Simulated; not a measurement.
**How fast states decay through RbLiSiSnS4**

A new crystal, RbLiSiSnS4: structure, gap and complex bands. It is built by putting Rb for part of the Li in the Li2SiSnS4 structure of space group I-42m, with the volume rescaled by atomic radii. The parent structure comes from the Materials Project.

Method: r2SCAN DFT, plane waves, PAW files, in the first sound run; inputs show where later runs differ.

The structure was built from a prototype and need not be the compound's stable phase.

## Step 1: The structure

It takes space group I-4 (No. 82, tetragonal). Conventional cell: a = 6.917 Å, b = 6.917 Å, c = 8.262 Å, α = 90.00°, β = 90.00°, γ = 90.00°. Nearest to Rb lie 4 S at 2.62 Å. Li has 4 S at 2.62 Å nearest. Nearest to Si lie 4 S at 2.29 Å. Sn has 4 S at 3.28 Å nearest. Nearest to S lie 1 Si at 2.29 Å and 1 Rb at 2.62 Å and 1 Li at 2.62 Å. It derives from Li2SiSnS4. Rb for part of the Li in the Li2SiSnS4 structure of space group I-42m. Farther neighbours and most contacts between anions are not listed.

## Step 2: Relaxing the new crystal

The substituted atoms don't fit the parent's cell, so cell and atoms relax together. A small smearing keeps the run stable in case the gap closes on the way.

The input, input.yaml:

```yaml
crystal:
  lattice:
    - [-3.4582516598, 3.4582516598, 4.1308123209]
    - [3.4582516598, -3.4582516598, 4.1308123209]
    - [3.4582516598, 3.4582516598, -4.1308123209]
  atoms:
    - { symbol: Rb, position: [0.25, 0.75, 0.5] }
    - { symbol: Li, position: [0.75, 0.25, 0.5] }
    - { symbol: Si, position: [0.5, 0.5, 0.0] }
    - { symbol: Sn, position: [0.0, 0.0, 0.0] }
    - { symbol: S, position: [0.466311, 0.466311, 0.616017] }
    - { symbol: S, position: [0.533689, 0.149706, 0.0] }
    - { symbol: S, position: [0.149706, 0.533689, 0.0] }
    - { symbol: S, position: [0.850294, 0.850294, 0.383983] }
kpoints:
  mp_grid: { grid: [4, 4, 4] }
scf:
  occupations: { method: gaussian, width: 0.03 }
hamiltonian:
  xc: r2scan
output:
  forces: true
  stress: true
relax:
  f_tol: 0.02
  max_steps: 60
  cell: {}
```

Run with:

```
dft run input.yaml --threads 2 --pin off --max-ram 4096MiB --backend cpu --events-out ev --progress --plain --runs-dir out
```

Numbers of over 12 decimals in the logs are rounded to 6 here.

The program printed:

```text
Engine: dft, x86_64-unknown-linux-gnu
Pseudopotentials: kind: paw
Pseudopotential: Rb, paw, valence charge 9, recommended cutoff 500 eV (meta_gga), Rb.paw
Pseudopotential: Li, paw, valence charge 3, recommended cutoff 500 eV (meta_gga), Li.paw
Pseudopotential: Si, paw, valence charge 4, recommended cutoff 500 eV (meta_gga), Si.paw
Pseudopotential: Sn, paw, valence charge 14, recommended cutoff 500 eV (meta_gga), Sn.paw
Pseudopotential: S, paw, valence charge 6, recommended cutoff 500 eV (meta_gga), S.paw
Functional definition: r2SCAN
  parameter k0 = 0.174
  parameter k1 = 0.065
  parameter a1 = 4.9479
  exchange = r2scan_x(k0 = k0, k1 = k1, a1 = a1)
  correlation = r2scan_c
Crystal: 8 atoms, lattice volume = 197.610 Å³
Basis set: ecut = 500 eV, 5015 PW (Γ), exchange–correlation on 192×192×192 points (64 copies of the dense FFT grid, shifted against one another)
Bands: 35, of which v1, the nominal top of the filled ones, is band 27 counted from 1 (26 counted from 0)
Symmetry: 4 space group operations
Space group: I-4 (ITA 82), of the structure as read, at distance tolerance 5.8e-5 Å
k-points: 14 of 64 (time reversal used)
Non-local potential: Rb, projectors of the file, l = 0: 3, l = 1: 2, l = 2: 2
Non-local potential: Li, projectors of the file, l = 0: 3, l = 1: 2, l = 2: 1
Non-local potential: Si, projectors of the file, l = 0: 2, l = 1: 2, l = 2: 2
Non-local potential: Sn, projectors of the file, l = 0: 2, l = 1: 2, l = 2: 2, l = 3: 2
Non-local potential: S, projectors of the file, l = 0: 2, l = 1: 2, l = 2: 2
PAW form: soft (Blöchl's): semilocal exchange-correlation on the pseudo side does not see the compensation charge
PAW frozen core: Rb, regenerated for the run's functional (the file was generated under x = pbe(κ = 0.804, μ = 0.219515), c = pbe(β = 0.066725))
PAW frozen core: Si, regenerated for the run's functional (the file was generated under x = pbe(κ = 0.804, μ = 0.219515), c = pbe(β = 0.066725))
PAW frozen core: Sn, regenerated for the run's functional (the file was generated under x = pbe(κ = 0.804, μ = 0.219515), c = pbe(β = 0.066725))
PAW frozen core: S, regenerated for the run's functional (the file was generated under x = pbe(κ = 0.804, μ = 0.219515), c = pbe(β = 0.066725))
PAW one-centre angular grid: Rb, 302 points (default); XC on 160 Gauss nodes
PAW one-centre angular grid: Li, 302 points (default); XC on 327 of its mesh's 2665 points in the sphere
PAW one-centre angular grid: Si, 302 points (default); XC on 160 Gauss nodes
PAW one-centre angular grid: Sn, 590 points (default); XC on 249 of its mesh's 2787 points in the sphere
PAW one-centre angular grid: S, 302 points (default); XC on 160 Gauss nodes
Initial density: superposition of atomic densities (neutral atoms: chi_scale 0, normalization atom), corrected by the library's trained network
Initial wavefunctions: pseudopotential atomic-orbital guess
Functional: x = r2scan, c = r2scan; τ floored in thin density (d = 2e-4 eV/Å³)
SCF iter   1: F=—  HF=-13787.967478 eV  |F-HF|=—  |Δ(HF+E_count)|=         —  Δρ=4.61e-3  dr2=3.38e-2  dr2_τ=3.88e-2  ethr=1.77e-3  ⟨swp⟩=8.0  Hψ=2462  notcnv=0  defer=3
preconditioner: auto → Resta (q_TF=auto, 2.198 Å⁻¹)  ε∞=4.0  [insulator: Δε(μ)=1.771 eV  Ē_g=9.655 eV  σ=0.030 eV  W_gap=1.00  n_scr=42 (ndim 8)  ℏωp=16.7 eV  f_vac=0.015  D(μ)=0.00/eV (n_scr^D=0)  ε∞_Penn≈4.0]
SCF iter   2: F=—  HF=-13788.056659 eV  |F-HF|=—  |Δ(HF+E_count)|=   8.92e-2  Δρ=2.68e-3  dr2=1.12e-2  dr2_τ=2.28e-4  ethr=6.26e-5  ⟨swp⟩=2.1  Hψ=1043  notcnv=0  defer=50
SCF iter   3: F=—  HF=-13788.055788 eV  |F-HF|=—  |Δ(HF+E_count)|=   8.71e-4  Δρ=3.33e-4  dr2=2.04e-4  dr2_τ=2.48e-5  ethr=2.08e-5  ⟨swp⟩=2.1  Hψ=686  notcnv=0  defer=36
automatic band count: iteration 3 solves 34 bands in place of 35: the levels show a gap, and the empty bands left out lie too high to hold charge; the band table lists the bands solved (type scf.n_extra_bands for more)
SCF iter   4: F=—  HF=-13788.055892 eV  |F-HF|=—  |Δ(HF+E_count)|=   1.03e-4  Δρ=1.13e-4  dr2=2.32e-5  dr2_τ=1.48e-6  ethr=3.78e-7  ⟨swp⟩=2.0  Hψ=790  notcnv=0  defer=36
SCF iter   5: F=—  HF=-13788.055836 eV  |F-HF|=—  |Δ(HF+E_count)|=   5.52e-5  Δρ=2.70e-5  dr2=1.53e-6  dr2_τ=8.25e-8  ethr=4.29e-8  ⟨swp⟩=2.6  Hψ=779  notcnv=0  defer=36
SCF iter   6: F=—  HF=-13788.055838 eV  |F-HF|=—  |Δ(HF+E_count)|=   1.68e-6  Δρ=6.74e-6  dr2=1.16e-7  dr2_τ=3.14e-9  ethr=2.83e-9  ⟨swp⟩=2.0  Hψ=800  notcnv=0  defer=36
SCF iter   7: F=-13788.055838 eV  HF=-13788.055838 eV  |F-HF|=1.40e-9  |Δ(HF+E_count)|=   8.00e-8  Δρ=1.23e-6  dr2=4.56e-9  dr2_τ=3.51e-10  ethr=1.85e-10  ⟨swp⟩=4.3  Hψ=1572  notcnv=0
SCF 1 converged in 7 iterations: F = -13788.055838 eV  dr2 = 4.56e-9
  greatest PAW one-centre occupation: 0.999 electrons in one spin orbital (limit 2), on the Li atom at site 1 (counted from 0), in its partial waves of l = 0
relax step   1: F+E_penalty+E_count = -13788.05583818 eV  Δ(F+E_penalty+E_count) = +0.000e0 eV  max|allowed force component| = 3.392e0 eV/Å  Δτ_max = 0.0000 Å  P = +0.217 GPa  Ω = 197.610 Å³  (7 SCF iters, dr2 threshold 1.00e-7 eV, accepted)
Crystal: 8 atoms, lattice volume = 199.895 Å³
Basis set: ecut = 500 eV, 5067 PW (Γ), exchange–correlation on 192×192×192 points (64 copies of the dense FFT grid, shifted against one another)
Initial density: handed on by an earlier stage of this run
Initial wavefunctions: those handed on with the density
iter 1 solved again at ethr=3.50e-4 eV; its pass at ethr=3.10e-3 eV (dr2=1.89e-1 eV) is discarded
SCF iter   1: F=—  HF=-13790.114194 eV  |F-HF|=—  |Δ(HF+E_count)|=         —  Δρ=9.32e-3  dr2=1.99e-1  dr2_τ=5.65e-1  ethr=3.50e-4  ⟨swp⟩=1.1  Hψ=2489  notcnv=0
automatic band count: iteration 1 solves 31 bands in place of 35: the levels show a gap, and the empty bands left out lie too high to hold charge; the band table lists the bands solved (type scf.n_extra_bands for more)
preconditioner: auto → Resta (q_TF=auto, 2.194 Å⁻¹)  ε∞=4.9  [insulator: Δε(μ)=1.912 eV  Ē_g=8.426 eV  σ=0.030 eV  W_gap=1.00  n_scr=42 (ndim 8)  ℏωp=16.6 eV  f_vac=0.009  D(μ)=0.00/eV (n_scr^D=0)  ε∞_Penn≈4.9]
SCF iter   2: F=—  HF=-13790.215838 eV  |F-HF|=—  |Δ(HF+E_count)|=   1.02e-1  Δρ=5.05e-3  dr2=3.78e-2  dr2_τ=9.12e-4  ethr=3.50e-4  ⟨swp⟩=3.0  Hψ=793  notcnv=0
SCF iter   3: F=—  HF=-13790.215150 eV  |F-HF|=—  |Δ(HF+E_count)|=   6.88e-4  Δρ=1.19e-3  dr2=4.26e-3  dr2_τ=8.54e-5  ethr=7.00e-5  ⟨swp⟩=2.6  Hψ=650  notcnv=0
SCF iter   4: F=—  HF=-13790.215398 eV  |F-HF|=—  |Δ(HF+E_count)|=   2.48e-4  Δρ=2.96e-4  dr2=3.93e-4  dr2_τ=1.08e-5  ethr=7.89e-6  ⟨swp⟩=2.2  Hψ=609  notcnv=0
[...]
SCF iter   1: F=—  HF=-13791.110753 eV  |F-HF|=—  |Δ(HF+E_count)|=         —  Δρ=8.29e-3  dr2=1.35e-1  dr2_τ=4.08e-1  ethr=2.41e-4  ⟨swp⟩=1.8  Hψ=2556  notcnv=0
automatic band count: iteration 1 solves 31 bands in place of 35: the levels show a gap, and the empty bands left out lie too high to hold charge; the band table lists the bands solved (type scf.n_extra_bands for more)
preconditioner: auto → Resta (q_TF=auto, 2.213 Å⁻¹)  ε∞=4.7  [insulator: Δε(μ)=2.049 eV  Ē_g=8.815 eV  σ=0.030 eV  W_gap=1.00  n_scr=42 (ndim 8)  ℏωp=17.0 eV  f_vac=0.000  D(μ)=0.00/eV (n_scr^D=0)  ε∞_Penn≈4.7]
SCF iter   2: F=—  HF=-13791.051917 eV  |F-HF|=—  |Δ(HF+E_count)|=   5.88e-2  Δρ=4.70e-3  dr2=3.57e-2  dr2_τ=5.27e-4  ethr=2.41e-4  ⟨swp⟩=3.1  Hψ=794  notcnv=0
SCF iter   3: F=—  HF=-13791.050900 eV  |F-HF|=—  |Δ(HF+E_count)|=   1.02e-3  Δρ=8.04e-4  dr2=2.29e-3  dr2_τ=8.04e-5  ethr=6.61e-5  ⟨swp⟩=3.0  Hψ=650  notcnv=0
SCF iter   4: F=—  HF=-13791.051554 eV  |F-HF|=—  |Δ(HF+E_count)|=   6.54e-4  Δρ=2.84e-4  dr2=3.04e-4  dr2_τ=5.95e-6  ethr=4.25e-6  ⟨swp⟩=2.0  Hψ=624  notcnv=0
SCF iter   5: F=—  HF=-13791.051578 eV  |F-HF|=—  |Δ(HF+E_count)|=   2.42e-5  Δρ=1.03e-4  dr2=3.32e-5  dr2_τ=1.41e-6  ethr=5.62e-7  ⟨swp⟩=2.0  Hψ=696  notcnv=0
SCF iter   6: F=—  HF=-13791.051583 eV  |F-HF|=—  |Δ(HF+E_count)|=   4.42e-6  Δρ=2.40e-5  dr2=1.63e-6  dr2_τ=9.10e-8  ethr=6.16e-8  ⟨swp⟩=2.4  Hψ=748  notcnv=0
SCF iter   7: F=-13791.051583 eV  HF=-13791.051583 eV  |F-HF|=3.55e-8  |Δ(HF+E_count)|=   5.40e-7  Δρ=6.32e-6  dr2=1.08e-7  dr2_τ=3.58e-9  ethr=1.48e-9  ⟨swp⟩=5.0  Hψ=1775  notcnv=0
SCF 3 converged in 7 iterations: F = -13791.051583 eV  dr2 = 1.08e-7
relax step   3: F+E_penalty+E_count = -13791.05158320 eV  Δ(F+E_penalty+E_count) = -8.362e-1 eV  max|allowed force component| = 3.896e-1 eV/Å  Δτ_max = 0.1631 Å  P = +0.533 GPa  Ω = 189.767 Å³  energy of the carried Pulay correction = +8.191e-4 eV  (7 SCF iters, dr2 threshold 8.00e-7 eV, accepted)
[...]
relax step   4: F+E_penalty+E_count = -13791.36352238 eV  Δ(F+E_penalty+E_count) = -3.119e-1 eV  max|allowed force component| = 1.965e-1 eV/Å  Δτ_max = 0.1116 Å  P = +1.510 GPa  Ω = 186.598 Å³  energy of the carried Pulay correction = +1.160e-3 eV  (6 SCF iters, dr2 threshold 8.00e-7 eV, accepted)
[...]
relax step   5: F+E_penalty+E_count = -13791.59521655 eV  Δ(F+E_penalty+E_count) = -2.317e-1 eV  max|allowed force component| = 1.671e-1 eV/Å  Δτ_max = 0.1253 Å  P = +1.989 GPa  Ω = 189.356 Å³  energy of the carried Pulay correction = +8.630e-4 eV  (7 SCF iters, dr2 threshold 8.00e-7 eV, accepted)
[...]
relax step   6: F+E_penalty+E_count = -13791.64672337 eV  Δ(F+E_penalty+E_count) = -5.151e-2 eV  max|allowed force component| = 5.563e-2 eV/Å  Δτ_max = 0.0244 Å  P = +0.148 GPa  Ω = 197.823 Å³  energy of the carried Pulay correction = -2.177e-5 eV  (6 SCF iters, dr2 threshold 8.00e-7 eV, accepted)
[...]
relax step   7: F+E_penalty+E_count = -13791.64748109 eV  Δ(F+E_penalty+E_count) = -7.577e-4 eV  max|allowed force component| = 1.286e-2 eV/Å  Δτ_max = 0.0071 Å  P = +0.005 GPa  Ω = 198.281 Å³  energy of the carried Pulay correction = -6.854e-5 eV  (5 SCF iters, dr2 threshold 1.93e-7 eV, accepted)
Initial wavefunctions: pseudopotential atomic-orbital guess (no wavefunctions were taken with the density)
iter 1 solved again at ethr=1.11e-6 eV; its pass at ethr=3.10e-3 eV (dr2=5.97e-4 eV) is discarded
SCF iter   1: F=—  HF=-13791.648598 eV  |F-HF|=—  |Δ(HF+E_count)|=         —  Δρ=1.59e-4  dr2=3.87e-6  dr2_τ=2.51e-5  ethr=1.11e-6  ⟨swp⟩=3.0  Hψ=4030  notcnv=0
preconditioner: auto → Resta (q_TF=auto, 2.197 Å⁻¹)  ε∞=3.5  [insulator: Δε(μ)=2.388 eV  Ē_g=10.487 eV  σ=0.030 eV  W_gap=1.00  n_scr=42 (ndim 8)  ℏωp=16.7 eV  f_vac=0.006  D(μ)=0.00/eV (n_scr^D=0)  ε∞_Penn≈3.5]
SCF iter   2: F=—  HF=-13791.648633 eV  |F-HF|=—  |Δ(HF+E_count)|=   3.54e-5  Δρ=8.26e-5  dr2=1.06e-6  dr2_τ=2.70e-6  ethr=7.16e-9  ⟨swp⟩=2.0  Hψ=868  notcnv=0
SCF iter   3: F=—  HF=-13791.648661 eV  |F-HF|=—  |Δ(HF+E_count)|=   2.81e-5  Δρ=5.72e-6  dr2=2.97e-8  dr2_τ=8.91e-9  ethr=1.95e-9  ⟨swp⟩=2.0  Hψ=868  notcnv=0
SCF iter   4: F=—  HF=-13791.648661 eV  |F-HF|=—  |Δ(HF+E_count)|=   4.09e-8  Δρ=1.50e-6  dr2=1.80e-9  dr2_τ=2.83e-10  ethr=5.50e-11  ⟨swp⟩=2.0  Hψ=854  notcnv=0
SCF iter   5: F=-13791.648661 eV  HF=-13791.648661 eV  |F-HF|=6.37e-11  |Δ(HF+E_count)|=   4.17e-9  Δρ=1.88e-7  dr2=5.80e-11  dr2_τ=1.23e-11  ethr=1.00e-12  ⟨swp⟩=4.0  Hψ=2334  notcnv=0
SCF 8 converged in 5 iterations: F = -13791.648661 eV  dr2 = 5.80e-11
relax step   8: F+E_penalty+E_count = -13791.64866117 eV  Δ(F+E_penalty+E_count) = -1.180e-3 eV  max|allowed force component| = 1.272e-2 eV/Å  Δτ_max = 0.0000 Å  P = +0.005 GPa  Ω = 198.281 Å³  stress off target by 3.75e-2 GPa  SCF on the basis re-selected at this cell (its energy is not comparable with the rows above)  (5 SCF iters)
basis re-selected at this cell: Δ(F+E_penalty+E_count) = -1.180e-3 eV, ΔP = -0.000 GPa vs the last step (what re-selecting the basis moved, of the pressure what is left beyond the Pulay correction that the steps carried, after the strain that the cell walked since its last selection, with what the two solves' SCF thresholds leave and, on support functions, any second-order correction that the steps lacked; it is no m [...]
SCF converged after 5 iterations
Free energy (F): -13791.648661 eV
Harris-Foulkes:  -13791.648661 eV  (|F-HF|=6.37e-11)
Internal energy: -13791.648661 eV  (E = F + TS)
E sigma→0 (E₀):  -13791.648661 eV
Fermi energy:    5.532542 eV
--- Per-component energies (eV) ---
  E_band       = -363.668047
  E_kinetic    = 870.480030
  E_local      = -2463.627672  (includes V_loc(G=0)·N_el)
  E_nonlocal   = 241.729746
  E_hartree    = 1042.792181
  E_xc         = -931.663804
  E_vxc        = -702.812602  (∫ρ·V_xc dr)
  E_paw        = -9767.756154  (= ΣΔE_a)
  E_vpaw       = -431.228286  (= ΣTr[D̂ρ^β])
  E_aug_tail   = -0.000096  (compensation charges beyond the density's cutoff)
  E_vtau       = 36.206424  (kinetic-family band-sum trace: ∫τ·v_τ [+ j·A + Jᵃ·Aᵃ] dr)
  E_ewald      = -2783.675785
  E_core_change = 0.072892  (= ΣΔE_core)
  E_smearing   = -0.000000  (= −TS)
  E_closure    = 0.000000  (closes the sum)
  Σ components = -13791.648661   (vs F -13791.648661, Δ=0.00e0)
--- Forces (eV/Å), atoms counted from 1 ---
  atom   1  Rb     0.00000000     0.00000000     0.00000000
  atom   2  Li    -0.00000000     0.00000000     0.00000000
  atom   3  Si    -0.00000000     0.00000000     0.00000000
  atom   4  Sn    -0.00000000     0.00000000     0.00000000
  atom   5  S      0.01271801    -0.00455250    -0.00030967
  atom   6  S     -0.00455250    -0.01271801     0.00030967
  atom   7  S      0.00455250     0.01271801     0.00030967
  atom   8  S     -0.01271801     0.00455250    -0.00030967
  max |Σ_I F_I| component: 5.38e-17 eV/Å
--- Stress (GPa, compression-positive) ---
       -0.011682      -0.000000      -0.000000
        0.000000      -0.011682      -0.000000
       -0.000000      -0.000000       0.037457
  P = ⅓ Tr σ = 0.0047 GPa (0.047 kbar)
--- Relaxed structure (7 steps of the walk, 7 accepted, 1 SCFs on fresh bases) ---
  F+E_penalty+E_count = -13791.64866117 eV   max|allowed force component| = 1.272e-2 eV/Å   (the final SCF, on the basis selected at the relaxed cell)
  cell:  # Å, volume = 198.2805 Å³
    - [-3.760737, 3.760737, 3.504888]
    - [3.760737, -3.760737, 3.504888]
    - [3.760737, 3.760737, -3.504888]
  atoms:
    - { symbol: Rb, position: [0.250000, 0.75, 0.5] }
    - { symbol: Li, position: [0.75, 0.250000, 0.5] }
    - { symbol: Si, position: [0.500000, 0.500000, 6.885009678183843e-19] }
    - { symbol: Sn, position: [2.71451323861237e-19, 8.369969427486958e-19, 6.885009678183831e-19] }
    - { symbol: S, position: [0.552800, 0.476230, 0.680154] }
    - { symbol: S, position: [0.523770, 0.203924, 0.076570] }
    - { symbol: S, position: [0.127354, 0.447200, -0.076570] }
    - { symbol: S, position: [0.796076, 0.872646, 0.319846] }
```

Wall time 22 s (2 threads of AMD EPYC 9R45, shared host); peak memory 0.98 GiB.

The steps of the relaxation:

| step | energy less that of the first step (eV) | largest force component (eV/Å) | pressure (GPa) | volume (Å³) |
| --- | --- | --- | --- | --- |
| 1 | 0.0000 | 3.3920 | 0.22 | 197.61 |
| 2 | -2.1596 | 1.5564 | -1.81 | 199.90 |
| 3 | -2.9957 | 0.3896 | 0.53 | 189.77 |
| 4 | -3.3077 | 0.1965 | 1.51 | 186.60 |
| 5 | -3.5394 | 0.1671 | 1.99 | 189.36 |
| 6 | -3.5909 | 0.0556 | 0.15 | 197.82 |
| 7 | -3.5916 | 0.0129 | 0.00 | 198.28 |
| 8* | -3.5928 | 0.0127 | 0.00 | 198.28 |

Relaxation steps marked * repeat the geometry before them on a plane-wave basis chosen anew for their cell, so energy and pressure can jump there.

Forces are held to the 4 operations that the run works with; a distortion that breaks them can't arise in this run.

| cell as run | before | after | change |
| --- | --- | --- | --- |
| a (Å) | 6.402 | 6.369 | -0.5 % |
| b (Å) | 6.402 | 6.369 | -0.5 % |
| c (Å) | 6.402 | 6.369 | -0.5 % |
| α (°) | 114.61 | 107.63 | -6.1 % |
| β (°) | 114.61 | 107.63 | -6.1 % |
| γ (°) | 99.63 | 113.23 | +13.7 % |
| volume (Å³/atom) | 24.70 | 24.79 | +0.3 % |

The atoms that moved most (Å, as changes of fractional coordinates times the final cell):

| atom | dx | dy | dz | length |
| --- | --- | --- | --- | --- |
| S7 | -0.529 | -0.047 | -0.113 | 0.543 |
| S6 | 0.529 | 0.047 | -0.113 | 0.543 |
| S5 | -0.047 | 0.529 | 0.113 | 0.543 |
| S8 | 0.047 | -0.529 | 0.113 | 0.543 |

Numbers from this step:

```
free energy  : -13791.6487 eV
Fermi energy : 5.533 eV
pressure     : 0.004698 GPa
```

The largest force component on a free atom ends at 0.013 eV/Å.

[end of part 1 of 3]

[Logs are printed without paths, hosts, clocks, repeated set-up lines and the standing remarks that a program may print on its own settings, such as how far it seeks lower states.]

[Hosts, paths, dates, database ids (printed as entryN), source tags and the programs' standing remarks are cut or masked in the printed files.]

[New means built here by substitution; the compound itself may be known and measured.]
